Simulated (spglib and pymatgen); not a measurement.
Space group Pmmn, origin choice 1 (No. 59); a = 4.201 Å, b = 19.011 Å, c = 9.701 Å, α = 90.00°, β = 90.00°, γ = 90.00°

| atom | site | symmetry | x | y | z |
|---|---|---|---|---|---|
| Ba | 2a | mm2 | 0.0000 | 0.0000 | 0.7547 |
| Ba | 4e | m.. | 0.0000 | 0.1834 | 0.1116 |
| Ba | 4e | m.. | 0.0000 | 0.3602 | 0.5356 |
| Ba | 2b | mm2 | 0.5000 | 0.0000 | 0.1553 |
| Ge | 4e | m.. | 0.0000 | 0.1926 | 0.7403 |
| Ge | 4e | m.. | 0.0000 | 0.3674 | 0.1546 |
| Ge | 2a | mm2 | 0.0000 | 0.0000 | 0.4098 |
| N | 4e | m.. | 0.0000 | 0.0799 | 0.2927 |

Problem. Expand the sites to the full conventional cell.

Solution. 26 atoms, in fractional coordinates:

```tsv
atom	x	y	z
Ba	0.0000	0.0000	0.7547
Ba	0.5000	0.5000	0.2453
Ba	0.0000	0.1834	0.1116
Ba	0.0000	0.8166	0.1116
Ba	0.5000	0.3166	0.8884
Ba	0.5000	0.6834	0.8884
Ba	0.0000	0.3602	0.5356
Ba	0.0000	0.6398	0.5356
Ba	0.5000	0.1398	0.4644
Ba	0.5000	0.8602	0.4644
Ba	0.0000	0.5000	0.8447
Ba	0.5000	0.0000	0.1553
Ge	0.0000	0.1926	0.7403
Ge	0.0000	0.8074	0.7403
Ge	0.5000	0.3074	0.2597
Ge	0.5000	0.6926	0.2597
Ge	0.0000	0.3674	0.1546
Ge	0.0000	0.6326	0.1546
Ge	0.5000	0.1326	0.8454
Ge	0.5000	0.8674	0.8454
Ge	0.0000	0.0000	0.4098
Ge	0.5000	0.5000	0.5902
N	0.0000	0.0799	0.2927
N	0.0000	0.9201	0.2927
N	0.5000	0.4201	0.7073
N	0.5000	0.5799	0.7073
```

The structure is the DFT-relaxed one (GGA, GGA+U or r2SCAN) of Materials Project entry mp-601322. By spglib and pymatgen, symprec 0.01 Å.
